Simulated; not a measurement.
## Cost against accuracy: kpoints.mp_grid.grid for BaTe (Fm-3m, 2 atoms in the cell)

```
BaTe
1.0
    0.00000     3.46941     3.46941
    3.46941     0.00000     3.46941
    3.46941     3.46941     0.00000
Ba Te
1 1
Direct
  0.00000   0.00000   0.00000
  0.50000   0.50000   0.50000
```

Method: HSE06, default PAW files made with PBE (plane waves).

Base settings: basis.ecutwfc = 420 eV; kpoints.mp_grid.grid = 4 4 4; hamiltonian.xc = hse06; hamiltonian.pseudopotentials = {kind: paw} (the program's default PAW files); scf.occupations.method = fixed.

Misses are taken against the tightest run, 5 5 5, which need not be fully converged itself. The energy is the free energy per atom.

Core times come from one kind of shared machine and are given to one figure; runs under 30 s give none.

The starting cell comes from a database of computed structures (which also holds hypothetical and non-ambient phases and stackings), without a prior relaxation at this level. Its lattice was rescaled by a random factor within 2.5 % of one. The program's pressure includes its estimate of the finite-basis (Pulay) stress.

The runs (kpoints.mp_grid.grid): 1 1 1 | 2 2 2 | 3 3 3 | 4 4 4 | 5 5 5.

Which is the coarsest setting among those run that, with all tighter ones, holds the energy within 10 meV/atom of the reference, and what does it save?

4 4 4, off by 2.8 meV/atom; its saving against the reference is no more than about a factor of 2 in time.

| kpoints.mp_grid.grid | energy less reference (meV/atom) | pressure less reference (GPa) | core time / reference (rough) |
|---|---|---|---|
| 1 1 1 | 3157.35 | 14.05 | – |
| 2 2 2 | 203.51 | 1.51 | – |
| 3 3 3 | 19.82 | 0.20 | 0.4 |
| 4 4 4 | 2.82 | 0.04 | 0.7 |
| 5 5 5 | 0.00 | 0.00 | 1 |

Keys are those of the program.
